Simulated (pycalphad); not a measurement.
CALPHAD calculation (pycalphad, COST 507 light-alloy database (1999)), 1 atm. The data set is of 1999 and partly superseded. Amounts are mole fractions of atoms.

Problem. Give the equilibrium state of Al-2.853Sn-11.02Zn (wt.%) at 177 °C.

Solution. fcc, fraction 0.988, with <0.01 Sn, 10.4 Zn wt.%; bct (Sn), fraction 0.007, with 99.58 Sn, 0.30 Zn wt.%; hcp (Zn), fraction 0.005, with 0.06 Sn, 99.75 Zn wt.%.

Problem. Give the equilibrium state of Al-2.853Sn-11.02Zn (wt.%) at 352 °C.

Solution. fcc, fraction 0.991, with 0.10 Sn, 11.0 Zn wt.%; liquid, fraction 0.009, with 87.5 Sn, 10.5 Zn wt.%.
